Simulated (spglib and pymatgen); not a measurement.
**ErNi₄Au: one structure**

```
CELL_PARAMETERS angstrom
      0.00000     3.43464     3.43464
      3.43464     0.00000     3.43464
      3.43464     3.43464     0.00000
ATOMIC_POSITIONS crystal
  Er 0.25000 0.25000 0.25000
  Ni 0.87426 0.37722 0.87426
  Ni 0.87426 0.87426 0.37722
  Ni 0.87426 0.87426 0.87426
  Ni 0.37722 0.87426 0.87426
  Au 0.50000 0.50000 0.50000
```

**Question.** Convert this structure to an XYZ file.

**Answer.** 
```xyz
6
Lattice="0.0000 3.4346 3.4346 3.4346 0.0000 3.4346 3.4346 3.4346 0.0000" Properties=species:S:1:pos:R:3 pbc="T T T"
Er     1.7173     1.7173     1.7173
Ni     4.2984     6.0055     4.2984
Ni     4.2984     4.2984     6.0055
Ni     6.0055     6.0055     6.0055
Ni     6.0055     4.2984     4.2984
Au     3.4346     3.4346     3.4346
```

The structure is the DFT-relaxed one (GGA, GGA+U or r2SCAN) of Materials Project entry mp-1025001. By spglib and pymatgen, symprec 0.01 Å.
